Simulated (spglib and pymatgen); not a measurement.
Simulated powder pattern, Fe Kα, λ = 1.93735 Å (kinematic, ideal powder, no thermal factors, no anomalous dispersion; the 14 strongest lines at most, above 1 %, up to 2θ = 90°):

```
2θ (°)  I/Imax (%)
------  ----------
22.58           13
22.80           13
22.93           15
36.63           32
37.10           29
37.52           25
37.66           50
37.74          100
53.24           16
53.98           15
54.56           14
58.93          9.9
68.04           19
80.61           17
```

Question: Which structure gives this pattern?
A. Ba3NdIr2O9, C2/c (No. 15), a = 6.0041 Å, b = 10.3685 Å, c = 15.0515 Å, α = γ = 90.00°, β = 91.60°
B. BaNd2CuO5, P4/mbm (No. 127), a = b = 6.7658 Å, c = 5.8837 Å, α = β = γ = 90.00°
C. Ba2NdAlO5, P2₁ (No. 4), a = 7.4342 Å, b = 6.2196 Å, c = 7.6209 Å, α = γ = 90.00°, β = 117.77°
D. Nd2MgIrO6, P2₁/c (No. 14), a = 5.5225 Å, b = 5.7305 Å, c = 9.6085 Å, α = γ = 90.00°, β = 124.96°

Answer: A, Ba3NdIr2O9, C2/c (No. 15), a = 6.0041 Å, b = 10.3685 Å, c = 15.0515 Å, α = γ = 90.00°, β = 91.60°

Other candidates: Nd2MgIrO6, DFT-relaxed, Materials Project mp-1106213; BaNd2CuO5, DFT-relaxed, Materials Project mp-6704; Ba2NdAlO5, DFT-relaxed, Materials Project mp-555284.

Coordinates from mp-1214535 of the Materials Project (computed, not measured). Analysis: spglib and pymatgen, 0.01 Å.
